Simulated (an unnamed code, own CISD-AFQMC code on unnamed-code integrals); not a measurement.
H3AlGe, SMILES `[AlH2][GeH]` (singlet; the order of the spin states depends on the level) (charge 0, multiplicity 1). This singlet lies 0.24 eV below the relaxed triplet at the level composite: frozen-core CCSD(T) with HF/cc-pVQZ and the correlation energy extrapolated as X^-3 from cc-pVTZ and cc-pVQZ, plus CCSDT(Q) minus CCSD(T) in cc-pVDZ // PBE0-D3(BJ)/def2-TZVP (unnamed code); other levels give the other order.

Z-matrix (Å, degrees):
```
Al
H 1 1.5975
H 1 1.5975 2 118.10
Ge 1 2.5170 2 120.86 3 175.48
H 4 1.6155 1 77.19 2 -87.64
```
Charge 0, multiplicity 1.

Frozen-core energies in cc-pVDZ from the unnamed code at a geometry from PBE0-D3(BJ)/def2-TZVP; the HF reference has <S^2> = 0.00 (restricted, and unstable towards unrestricted orbitals) and the T1 diagnostic is 0.011.

```csv
level,energy (Ha),difference from CCSDT(Q) (mHa)
HF,-2318.93981,207.23
MP2,-2319.10030,46.74
CCSD,-2319.14021,6.84
CCSD(T),-2319.14581,1.23
CCSDT,-2319.14680,0.25
"phaseless AFQMC, CISD trial (own CISD-AFQMC code on the unnamed code integrals; ±0.19 mHa)",-2319.14681,0.23
CCSDT(Q),-2319.14704,0.00
```
